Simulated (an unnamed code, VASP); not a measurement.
# Cross-check of ZrZn (ZrZn in the Bh ordering) between VASP and the unnamed code

One calculation is typed for both programs; each brings its own data sets. How far apart do they land? The cell is generated by rule, not measured, and may not be a known phase. The cell is taken from a series of runs on this material, whose earlier steps may have relaxed, scaled, displaced or heated it; both programs get it as it stands.

Program: the unnamed code. Level of theory: plane waves, with VASP 6.6.1 beside it; LDA. Results are calculated unless marked as measured.

The structure was built from a prototype and need not be the compound's stable phase.

### 1. The starting structure

It takes space group P-6m2 (No. 187, hexagonal). The conventional cell has a = 2.886 Å, b = 2.886 Å, c = 4.875 Å, α = 90.00°, β = 90.00°, γ = 120.00°. Nearest to Zn lie 6 Zn at 2.89 Å and 6 Zr at 2.95 Å. Nearest to Zr lie 6 Zr at 2.89 Å and 6 Zn at 2.95 Å. Farther neighbours are not listed.

### 2. VASP: relaxation of cell and atoms, LDA

The relaxed volume is the usual yardstick between codes: in a stiff, nearly cubic crystal its relative difference is about their pressure difference at one cell divided by the bulk modulus.

Lines of VASP's logs that name or quote its potential files are left out.

INCAR reads:

```
SYSTEM = ZrZn
PREC = Accurate
ENCUT = 500
EDIFF = 1E-07
NELM = 120
ISMEAR = 0
SIGMA = 0.1
LREAL = .FALSE.
ALGO = Normal
GGA = CA
NBANDS = 18
LASPH = .TRUE.
LORBIT = 11
LWAVE = .FALSE.
LCHARG = .FALSE.
ISIF = 3
IBRION = 2
NSW = 80
EDIFFG = -0.005
GGA_COMPAT = .FALSE.
NELMIN = 4
```

POSCAR reads:

```
ZrZn
1.0
    2.8858170000      0.0000000000      0.0000000000
   -1.4429080000      2.4991900000      0.0000000000
    0.0000000000      0.0000000000      4.8745120000
Zn Zr
1 1
Direct
    0.3333332845      0.6666668000      0.2500000000
    0.6666663690      0.3333332000      0.7500000000
```

KPOINTS reads:

```
Automatic mesh
0
Gamma
12 12 6
0 0 0
```

PAW data sets: Zn and Zr_sv (LDA family, release 64).

Command:

```sh
mpirun -np 1 vasp_std
```

Numbers of over 12 decimals in the logs are rounded to 6 here.

Output:

```text
[banner, memory and clock lines left out]
running    1 mpi-ranks, on    1 nodes
 distrk:  each k-point on    1 cores,    1 groups
 distr:  one band on    1 cores,    1 groups

 POSCAR found type information on POSCAR ZnZr
 POSCAR found :  2 types and       2 ions
 LDA part: xc-table for (Slater(with rela. corr.)+CA(PZ))
 , standard interpolation
 POSCAR, INCAR and KPOINTS ok, starting setup
 FFT: planning ... GRIDC
 FFT: planning ... GRID_SOFT
 FFT: planning ... GRID
 WAVECAR not read
 entering main loop
       N       E                     dE             d eps       ncg     rms          rms(c)
DAV:   1     0.179863553374E+03    0.17986E+03   -0.12567E+04  2760   0.169E+03
DAV:   2     0.863275289061E+00   -0.17900E+03   -0.17446E+03  2934   0.370E+02
DAV:   3    -0.114083509579E+02   -0.12272E+02   -0.12131E+02  4264   0.920E+01
DAV:   4    -0.118492706101E+02   -0.44092E+00   -0.43479E+00  3412   0.118E+01
DAV:   5    -0.118589395165E+02   -0.96689E-02   -0.96661E-02  3602   0.173E+00    0.144E+01
DAV:   6    -0.113700122571E+02    0.48893E+00   -0.24335E+00  3054   0.274E+01    0.738E+00
DAV:   7    -0.112917975276E+02    0.78215E-01   -0.60475E-01  3482   0.111E+01    0.183E+00
DAV:   8    -0.112728048898E+02    0.18993E-01   -0.88240E-02  3540   0.398E+00    0.468E-01
DAV:   9    -0.112726615679E+02    0.14332E-03   -0.73606E-03  3494   0.873E-01    0.666E-02
DAV:  10    -0.112726447153E+02    0.16853E-04   -0.87056E-04  3584   0.322E-01    0.217E-02
DAV:  11    -0.112726438429E+02    0.87244E-06   -0.31668E-05  3348   0.766E-02    0.128E-02
DAV:  12    -0.112726443078E+02   -0.46495E-06   -0.28879E-06  3612   0.157E-02    0.957E-04
DAV:  13    -0.112726442905E+02    0.17336E-07   -0.12321E-07  2000   0.471E-03
   1 F= -.11272644E+02 E0= -.11270893E+02  d E =-.112726E+02
 curvature:   0.00 expect dE= 0.000E+00 dE for cont linesearch  0.000E+00
 trial: gam= 0.00000 g(F)=  0.226E-40 g(S)=  0.406E-03 ort = 0.000E+00 (trialstep = 0.100E+01)
 search vector abs. value=  0.406E-03
 bond charge predicted
       N       E                     dE             d eps       ncg     rms          rms(c)
DAV:   1    -0.112814432138E+02   -0.87989E-02   -0.15339E-01  3450   0.518E+00    0.811E-01
DAV:   2    -0.112735096950E+02    0.79335E-02   -0.27439E-02  3230   0.260E+00    0.229E-01
DAV:   3    -0.112727657319E+02    0.74396E-03   -0.37560E-03  4362   0.507E-01    0.122E-01
DAV:   4    -0.112727177494E+02    0.47982E-04   -0.25928E-04  3800   0.158E-01    0.914E-02
DAV:   5    -0.112727237839E+02   -0.60345E-05   -0.12263E-04  4218   0.813E-02    0.410E-02
DAV:   6    -0.112727305319E+02   -0.67479E-05   -0.27238E-05  4446   0.509E-02    0.590E-03
DAV:   7    -0.112727305742E+02   -0.42303E-07   -0.12196E-06  2934   0.859E-03    0.441E-03
DAV:   8    -0.112727305369E+02    0.37300E-07   -0.27686E-07  2906   0.496E-03
   2 F= -.11272731E+02 E0= -.11270933E+02  d E =-.862464E-04
 trial-energy change:   -0.000086  1 .order   -0.000077   -0.000406    0.000252
 step:   0.6365(harm=  0.6170)  dis= 0.00000  next Energy=   -11.272776 (dE=-0.132E-03)
 bond charge predicted
       N       E                     dE             d eps       ncg     rms          rms(c)
DAV:   1    -0.112739293055E+02   -0.11987E-02   -0.20242E-02  3490   0.187E+00    0.296E-01
DAV:   2    -0.112728766863E+02    0.10526E-02   -0.36821E-03  3150   0.979E-01    0.833E-02
DAV:   3    -0.112727788487E+02    0.97838E-04   -0.52910E-04  4322   0.200E-01    0.447E-02
DAV:   4    -0.112727719902E+02    0.68585E-05   -0.34981E-05  3712   0.610E-02    0.338E-02
DAV:   5    -0.112727727293E+02   -0.73910E-06   -0.16981E-05  4186   0.299E-02    0.150E-02
DAV:   6    -0.112727735931E+02   -0.86378E-06   -0.34997E-06  4414   0.179E-02    0.227E-03
DAV:   7    -0.112727735984E+02   -0.53014E-08   -0.15440E-07  2404   0.304E-03
   3 F= -.11272774E+02 E0= -.11270992E+02  d E =-.129308E-03
 curvature:  -0.31 expect dE=-0.778E-06 dE for cont linesearch -0.473E-07
 trial: gam= 0.02567 g(F)=  0.180E-40 g(S)=  0.253E-05 ort =-0.790E-05 (trialstep = 0.927E+00)
 search vector abs. value=  0.239E-05
 reached required accuracy - stopping structural energy minimisation
```

From OUTCAR (step 2):

```text
ion  position               nearest neighbor table
   1  0.333  0.667  0.250-   2 2.95   2 2.95   2 2.95   2 2.95   2 2.95   2 2.95
   2  0.667  0.333  0.750-   1 2.95   1 2.95   1 2.95   1 2.95   1 2.95   1 2.95

  LATTYP: Found a hexagonal cell.
 ALAT       =     2.8858170000
 C/A-ratio  =     1.6891272038

 Subroutine GETGRP returns: Found 12 space group operations
 (whereof  6 operations were pure point group operations)

The static configuration has the point symmetry C_3v.
 The point group associated with its full space group is D_3h.

 Found     76 irreducible k-points:

   k-points           NKPTS =     76   k-points in BZ     NKDIM =     76   number of bands    NBANDS=     18

   dimension x,y,z NGX =    24 NGY =   24 NGZ =   36
   dimension x,y,z NGXF=    48 NGYF=   48 NGZF=   72

   ENCUT  =  500.0 eV  36.75 Ry    6.06 a.u.   5.26  5.26  8.89*2*pi/ulx,y,z

   NELECT =      24.0000    total number of electrons

 k-points in reciprocal lattice and weights: Automatic mesh
   0.00000000  0.00000000  0.00000000       0.001
   0.08333333  0.00000000  0.00000000       0.007
   0.16666667 -0.00000000  0.00000000       0.007
   0.25000000 -0.00000000  0.00000000       0.007
   0.33333333 -0.00000000  0.00000000       0.007
   0.41666667  0.00000000  0.00000000       0.007
   0.50000000 -0.00000000  0.00000000       0.003
   0.08333333  0.08333333  0.00000000       0.007
   0.16666667  0.08333333  0.00000000       0.014
[...]
0.33333333  0.25000000  0.50000000       0.014
   0.33333333  0.33333333  0.50000000       0.002

 average (electrostatic) potential at core
       1 -33.4783       2 -75.7955

 E-fermi :   6.8112

 k-point     1 :       0.0000    0.0000    0.0000
  band No.  band energies     occupation
    ...
      8      -0.2292      2.00000
      9       0.0402      2.00000
     10       0.0402      2.00000
     11       4.2900      2.00000
     12       6.4134      2.00000
     13       8.3867      0.00000
     14       8.3867      0.00000
     15      11.8114      0.00000
     16      11.8114      0.00000
     17      13.0742      0.00000
    ...

 k-point     2 :       0.0833    0.0000    0.0000
  band No.  band energies     occupation
    ...
      8      -0.1982      2.00000
      9       0.0082      2.00000
     10       0.0332      2.00000
     11       4.5639      2.00000
     12       6.3253      2.00000
     13       8.0776      0.00000
     14       8.6471      0.00000
     15      11.7102      0.00000
     16      11.8281      0.00000
     17      13.1133      0.00000
    ...

 k-point     3 :       0.1667   -0.0000    0.0000
  band No.  band energies     occupation
    ...
      8      -0.1124      2.00000
      9      -0.0780      2.00000
     10       0.0141      2.00000
     11       5.2297      2.00000
     12       6.0657      2.00000
     13       7.5102      0.00000
     14       9.4065      0.00000
     15      11.4488      0.00000
     16      11.9491      0.00000
     17      13.1965      0.00000
    ...

  Total       -0.0064292     -0.0064292      0.0047038     -0.0000000      0.0000000      0.0000000
  in kB       -0.2920169     -0.2920167      0.2136486     -0.0000001      0.0000000      0.0000000
  external PRESSURE =      -0.1234617 kB  Pullay stress =       0.0000000 kB

  energy-cutoff  :      500.00
  volume of cell :       35.27
      direct lattice vectors                 reciprocal lattice vectors
     2.888517095  0.000000001  0.000000000     0.346198401  0.199877737  0.000000000
    -1.444258047  2.501528349  0.000000000    -0.000000000  0.399755614  0.000000000
     0.000000000  0.000000000  4.881770686     0.000000000 -0.000000000  0.204843706

 POSITION                                       TOTAL-FORCE (eV/Angst)
 -----------------------------------------------------------------------------------
      0.00000      1.66769      1.22044         0.000000      0.000000     -0.000000
      1.44426      0.83384      3.66133        -0.000000     -0.000000      0.000000
 -----------------------------------------------------------------------------------
    total drift:                                0.001137      0.000527     -0.000000

  FREE ENERGIE OF THE ION-ELECTRON SYSTEM (eV)
  ---------------------------------------------------
  free  energy   TOTEN  =       -11.2727735984 eV

  energy  without entropy=      -11.2692107447  energy(sigma->0) =      -11.27099217

 reached required accuracy - stopping structural energy minimisation

 total charge
# of ion       s       p       d       tot
------------------------------------------
    1        0.645   0.468   9.701  10.814
    2        2.238   5.946   1.904  10.088
--------------------------------------------------
tot          2.883   6.414  11.605  20.902

[... 3 further parts left out ...]
```

### 3. The unnamed code: relaxation of cell and atoms, LDA

The unnamed code runs on its default PAW (the set named soft_2) files.

The same cell, functional (in two slightly different forms), mesh and smearing now go to the unnamed code, which takes its cutoff from its data sets.

input.yaml reads:

```yaml
crystal:
  lattice:
    - [2.8858165968, 0.0, 0.0]
    - [-1.4429082984, 2.4991904835, 0.0]
    - [0.0, 0.0, 4.8745124026]
  atoms:
    - { symbol: Zn, position: [0.3333333333, 0.6666666667, 0.25] }
    - { symbol: Zr, position: [0.6666666667, 0.3333333333, 0.75] }
kpoints:
  mp_grid: { grid: [12, 12, 6] }
hamiltonian:
  xc: lda
scf:
  occupations: { method: gaussian, width: 0.1 }
output:
  forces: true
  stress: true
  eigenvalues: true
  write_density: true
  write_potential: true
  elf: true
  volumetric_format: npy
relax:
  adjacent_minimum: "off"
  f_tol: 0.005
  max_steps: 80
  cell: { stress_tol: 0.05 }
```

Command:

```sh
dft run input.yaml --threads 4 --pin off --max-ram 8192MiB --backend cpu --events-out ev --progress --plain --runs-dir out
```

Output:

```text
Engine: dft, aarch64-unknown-linux-gnu
Pseudopotentials: kind: paw
Pseudopotential: Zn, paw, valence charge 12, recommended cutoff 420 eV (normal), Zn.paw
Pseudopotential: Zr, paw, valence charge 12, recommended cutoff 420 eV (normal), Zr.paw
Functional definition: SPW92
  exchange = slater_x
  correlation = pw_c
Crystal: 2 atoms, lattice volume = 35.156 Å³
Basis set: ecut = 420 eV, 701 PW (Γ)
Bands: 16, of which v1, the nominal top of the filled ones, is band 12 counted from 1 (11 counted from 0)
Symmetry: 12 space group operations
Space group: P-6m2 (ITA 187), of the structure as read, at distance tolerance 3.3e-5 Å
k-points: 76 of 864 (time reversal used)
Non-local potential: Zn, projectors of the file, l = 0: 2, l = 1: 2, l = 2: 3, l = 3: 1
Non-local potential: Zr, projectors of the file, l = 0: 3, l = 1: 2, l = 2: 2, l = 3: 2
PAW form: soft (Blöchl's): semilocal exchange-correlation on the pseudo side does not see the compensation charge
PAW frozen core: Zn, regenerated for the run's functional, and the local potential with it (the file was generated under x = pbe(κ = 0.804, μ = 0.219515), c = pbe(β = 0.066725))
PAW frozen core: Zr, regenerated for the run's functional, and the local potential with it (the file was generated under x = pbe(κ = 0.804, μ = 0.219515), c = pbe(β = 0.066725))
PAW one-centre angular grid: Zn, 590 points (default); XC on 64 Gauss nodes
PAW one-centre angular grid: Zr, 590 points (default); XC on 64 Gauss nodes
Initial density: superposition of atomic densities (neutral atoms: chi_scale 0, normalization atom), corrected by the library's trained network
Initial wavefunctions: pseudopotential atomic-orbital guess
Functional: x = slater, c = lda
SCF iter   1: F=—  HF=-7323.828619 eV  |F-HF|=—  |Δ(HF+E_count)|=         —  Δρ=6.79e-3  dr2=1.84e-2  ethr=1.77e-3  ⟨swp⟩=5.1  Hψ=5827  notcnv=0
preconditioner: auto → none  [metal: Δε(μ)=0.081 eV  Ē_g=14.041 eV  σ=0.100 eV  W_gap=0.41  n_scr=8 (ndim 8)  ℏωp=29.4 eV  f_vac=0.000  D(μ)=0.64/eV (n_scr^D=2)  sad-step TF]
SCF iter   2: F=—  HF=-7323.824784 eV  |F-HF|=—  |Δ(HF+E_count)|=   3.83e-3  Δρ=3.97e-3  dr2=7.95e-3  ethr=7.65e-5  ⟨swp⟩=1.0  Hψ=1825  notcnv=0
SCF iter   3: F=—  HF=-7323.824774 eV  |F-HF|=—  |Δ(HF+E_count)|=   9.59e-6  Δρ=3.49e-3  dr2=6.53e-3  ethr=3.31e-5  ⟨swp⟩=2.0  Hψ=1876  notcnv=0
SCF iter   4: F=—  HF=-7323.822945 eV  |F-HF|=—  |Δ(HF+E_count)|=   1.83e-3  Δρ=6.54e-4  dr2=1.74e-4  ethr=2.72e-5  ⟨swp⟩=2.0  Hψ=2152  notcnv=0
SCF iter   5: F=—  HF=-7323.822901 eV  |F-HF|=—  |Δ(HF+E_count)|=   4.43e-5  Δρ=1.66e-4  dr2=5.08e-6  ethr=7.25e-7  ⟨swp⟩=2.0  Hψ=1832  notcnv=0
SCF iter   6: F=—  HF=-7323.822900 eV  |F-HF|=—  |Δ(HF+E_count)|=   7.68e-7  Δρ=1.59e-5  dr2=1.10e-7  ethr=2.12e-8  ⟨swp⟩=2.9  Hψ=2229  notcnv=0
SCF iter   7: F=-7323.822900 eV  HF=-7323.822900 eV  |F-HF|=4.25e-8  |Δ(HF+E_count)|=   5.96e-9  Δρ=1.51e-5  dr2=3.91e-8  ethr=4.17e-10  ⟨swp⟩=7.7  Hψ=7048  notcnv=0
SCF 1 converged in 7 iterations: F = -7323.822900 eV  dr2 = 3.91e-8
  greatest PAW one-centre occupation: 0.998 electrons in one spin orbital (limit 2), on the Zr atom at site 1 (counted from 0), in its partial waves of l = 0
relax step   1: F+E_penalty+E_count = -7323.82290041 eV  Δ(F+E_penalty+E_count) = +0.000e0 eV  max|allowed force component| = 7.864e-17 eV/Å  Δτ_max = 0.0000 Å  P = -0.000 GPa  Ω = 35.156 Å³  (7 SCF iters, dr2 threshold 1.00e-7 eV, accepted)
Initial density: handed on by an earlier stage of this run
Initial wavefunctions: pseudopotential atomic-orbital guess (no wavefunctions were taken with the density)
iter 1 solved again at ethr=3.09e-7 eV; its pass at ethr=3.10e-3 eV (dr2=7.42e-5 eV) is discarded
SCF iter   1: F=—  HF=-7323.822900 eV  |F-HF|=—  |Δ(HF+E_count)|=         —  Δρ=1.30e-5  dr2=2.92e-8  ethr=3.09e-7  ⟨swp⟩=2.3  Hψ=8542  notcnv=0
eigensolver tolerance schedule: the retry pair's looser diagonalisation over-reported the residual by 2534.26 of it (diagonalisation noise at 0.34 of the residual, at the tolerance the schedule requests for it); recorded, not acted on — ethr = c·dr2/N_el stays at c = 1.0e-1
preconditioner: auto → none  [metal: Δε(μ)=0.045 eV  Ē_g=14.024 eV  σ=0.100 eV  W_gap=0.24  n_scr=8 (ndim 8)  ℏωp=29.4 eV  f_vac=0.000  D(μ)=0.71/eV (n_scr^D=2)]
SCF iter   2: F=—  HF=-7323.822900 eV  |F-HF|=—  |Δ(HF+E_count)|=   4.05e-7  Δρ=3.19e-6  dr2=2.16e-9  ethr=1.22e-10  ⟨swp⟩=2.1  Hψ=2150  notcnv=0
SCF iter   3: F=—  HF=-7323.822900 eV  |F-HF|=—  |Δ(HF+E_count)|=   1.23e-9  Δρ=2.83e-6  dr2=1.19e-9  ethr=9.00e-12  ⟨swp⟩=2.0  Hψ=1800  notcnv=0
SCF iter   4: F=—  HF=-7323.822900 eV  |F-HF|=—  |Δ(HF+E_count)|=  5.42e-10  Δρ=1.34e-6  dr2=2.36e-9  ethr=4.96e-12  ⟨swp⟩=2.0  Hψ=1852  notcnv=0
SCF iter   5: F=—  HF=-7323.822900 eV  |F-HF|=—  |Δ(HF+E_count)|=  5.09e-10  Δρ=5.08e-7  dr2=9.32e-11  ethr=4.96e-12  ⟨swp⟩=2.0  Hψ=1461  notcnv=0
SCF iter   6: F=-7323.822900 eV  HF=-7323.822900 eV  |F-HF|=1.00e-11  |Δ(HF+E_count)|=  3.18e-11  Δρ=2.31e-7  dr2=9.72e-12  ethr=1.00e-12  ⟨swp⟩=4.4  Hψ=5781  notcnv=0
SCF 2 converged in 6 iterations: F = -7323.822900 eV  dr2 = 9.72e-12
relax step   2: F+E_penalty+E_count = -7323.82290044 eV  Δ(F+E_penalty+E_count) = -2.979e-8 eV  max|allowed force component| = 6.939e-17 eV/Å  Δτ_max = 0.0000 Å  P = -0.000 GPa  Ω = 35.156 Å³  stress off target by 2.36e-3 GPa  SCF on the basis re-selected at this cell (its energy is not comparable with the rows above)  (6 SCF iters)
basis re-selected at this cell: Δ(F+E_penalty+E_count) = -2.979e-8 eV, ΔP = -0.000 GPa vs the last step (what re-selecting the basis moved, of the pressure what is left beyond the Pulay correction that the steps carried, after the strain that the cell walked since its last selection, with what the two solves' SCF thresholds leave and, on support functions, any second-order correction that the steps lacked; it is no m [...]
SCF converged after 6 iterations
Free energy (F): -7323.822900 eV
Harris-Foulkes:  -7323.822900 eV  (|F-HF|=1.00e-11)
Internal energy: -7323.819347 eV  (E = F + TS)
E sigma→0 (E₀):  -7323.821124 eV
Entropy (-TS):   -0.003553 eV (-1.777 meV/atom)
Fermi energy:    13.476926 eV
--- Per-component energies (eV) ---
  E_band       = -13.384518
  E_kinetic    = 469.352112
  E_local      = -2121.561826  (includes V_loc(G=0)·N_el)
  E_nonlocal   = 697.717669
  E_hartree    = 831.590411
  E_xc         = -298.232068
  E_vxc        = -246.967110  (∫ρ·V_xc dr)
  E_paw        = -4601.680366  (= ΣΔE_a)
  E_vpaw       = -475.105708  (= ΣTr[D̂ρ^β])
  E_aug_tail   = -0.000339  (compensation charges beyond the density's cutoff)
  E_ewald      = -2302.932482
  E_core_change = 1.927542  (= ΣΔE_core)
  E_smearing   = -0.003553  (= −TS)
  E_closure    = -0.000000  (closes the sum)
  Σ components = -7323.822900   (vs F -7323.822900, Δ=0.00e0)
--- Forces (eV/Å), atoms counted from 1 ---
  atom   1  Zn     0.00000000    -0.00000000     0.00000000
  atom   2  Zr    -0.00000000     0.00000000     0.00000000
  max |Σ_I F_I| component: 4.63e-17 eV/Å
--- Stress (GPa, compression-positive) ---
       -0.001733       0.000000      -0.000000
        0.000000      -0.001733      -0.000000
       -0.000000      -0.000000       0.002358
  P = ⅓ Tr σ = -0.0004 GPa (-0.004 kbar)
--- Band table (eV; the first three rows and the last of 76) ---
  k-point 0: bands = [... 8 lower, 6.7459, 6.7459, 10.9510, 13.0800, 15.0579, 15.0579, 18.4933, 18.4933]
  k-point 1: bands = [... 8 lower, 6.7461, 6.7461, 10.5655, 12.8707, 15.0731, 15.0731, 18.4694, 18.4694]
  k-point 2: bands = [... 8 lower, 6.7463, 6.7463, 9.5935, 12.6307, 15.1040, 15.1040, 18.4212, 18.4212]
  k-point 75: bands = [... 8 lower, 6.5496, 11.6124, 12.1478, 13.6011, 14.2125, 15.1994, 16.3697, 18.8910]
--- Relaxed structure (1 steps of the walk, 1 accepted, 1 SCFs on fresh bases) ---
  F+E_penalty+E_count = -7323.82290044 eV   max|allowed force component| = 6.939e-17 eV/Å   (the final SCF, on the basis selected at the relaxed cell)
  cell:  # Å, volume = 35.1560 Å³
    - [2.885817, 0.0, 0.0]
    - [-1.442908, 2.499190, 0.0]
    - [0.0, 0.0, 4.8745124026]
  atoms:
    - { symbol: Zn, position: [0.333333, 0.666667, 0.250000] }
    - { symbol: Zr, position: [0.666667, 0.333333, 0.750000] }
```

Wall time 2.8 s (4 threads of Arm Neoverse V2, shared host); peak memory 0.39 GiB.

The column dr2 measures how far the density is from self-consistency, as an energy; F and HF (Harris–Foulkes) agree once it is small.

### 4. Comparison

Known differences besides the potentials themselves: the two LDA forms differ slightly; the cutoff is 420 eV in the unnamed code and 500 eV in VASP; VASP's log shows a relativistic correction to its local exchange, the unnamed code's none; the unnamed code adds a Pulay correction to the stress that steers its cell, VASP none. Total energies have different zeros and are not compared.

Both answers:

| quantity | unnamed code | VASP | difference |
| --- | --- | --- | --- |
| volume (Å³) | 35.16 | 35.27 | -0.34 % |
| edge a after relaxation, in the typed setting (Å) | 2.886 | 2.889 | -0.09 % |
| edge c after relaxation, in the typed setting (Å) | 4.875 | 4.882 | -0.15 % |

(Part 1 of 2 ends here.)

[Lines on the potential files, build, host, timing and source positions are cut from VASP's logs without a mark.]

[Logs are printed without paths, hosts, clocks, repeated set-up lines and the standing remarks that a program may print on its own settings, such as how far it seeks lower states.]

[Hosts, paths, dates, database ids (printed as entryN), source tags and the programs' standing remarks are cut or masked in the printed files.]

[VASP runs that did not converge can be left out without a line of their own.]
